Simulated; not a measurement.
A geometry optimisation was started from the structure below. Ga(Me)3(NH3) (intended: bonds 3 C–Ga, 9 C–H, 1 Ga–N, 3 H–N), reference geometry (rough xTB geometry).

```xyz
17

Ga    -0.2746     0.1410     0.2237
C      0.0028     2.1369    -0.1017
H      1.0127     2.3707    -0.4558
H     -0.1455     2.7095     0.8196
H     -0.7004     2.5358    -0.8391
C      0.4360    -0.6577     1.9599
H      1.4285    -0.2733     2.2148
H      0.5052    -1.7495     1.9203
H     -0.2174    -0.4167     2.8038
C     -1.8215    -0.7879    -0.7288
H     -2.7863    -0.4022    -0.3873
H     -1.8350    -1.8676    -0.5533
H     -1.7908    -0.6305    -1.8116
N      1.3573    -0.6735    -1.1097
H      1.3261    -1.6889    -1.0846
H      2.2772    -0.3741    -0.7997
H      1.2255    -0.3722    -2.0706
```
Charge 0, spin multiplicity 1.

The numbers are results of PBE0/def2-TZVP, restricted, not measurements.

After 21 energy evaluations the energy has fallen by 1.66 kcal/mol and the intended bonds are there. The end point (C3v): minimum.

Final geometry:
Distances (Å): Ga1–C2 1.998, Ga1–C6 1.998, Ga1–C10 1.998, Ga1–N14 2.192, C2–H3 1.094, C2–H4 1.094, C2–H5 1.094, C6–H7 1.094, C6–H8 1.094, C6–H9 1.094, C10–H11 1.094, C10–H12 1.094, C10–H13 1.094, N14–H15 1.014, N14–H16 1.014, N14–H17 1.014; angles (°): C2–Ga1–C6 117.8, C2–Ga1–C10 117.8, C2–Ga1–N14 98.6, C6–Ga1–C10 117.8, C6–Ga1–N14 98.6, C10–Ga1–N14 98.6, Ga1–C2–H3 112.3, Ga1–C2–H4 110.2, Ga1–C2–H5 112.3, H3–C2–H4 106.8, H3–C2–H5 108.0, H4–C2–H5 106.8, Ga1–C6–H7 112.3, Ga1–C6–H8 112.3, Ga1–C6–H9 110.2, H7–C6–H8 108.0, H7–C6–H9 106.8, H8–C6–H9 106.8, Ga1–C10–H11 110.2, Ga1–C10–H12 112.3, Ga1–C10–H13 112.3, H11–C10–H12 106.8, H11–C10–H13 106.8, H12–C10–H13 108.0, Ga1–N14–H15 110.8, Ga1–N14–H16 110.8, Ga1–N14–H17 110.8, H15–N14–H16 108.1, H15–N14–H17 108.1, H16–N14–H17 108.1.

Bonds are judged by distance (1.2 times the sum of covalent radii, 1.32 for bridging hydrogen, 1.5 where pieces are held stiffly; atoms across a flat four-ring of two O, N, S or halogen bridges, and doubly bridged s-block atoms, are not joined).
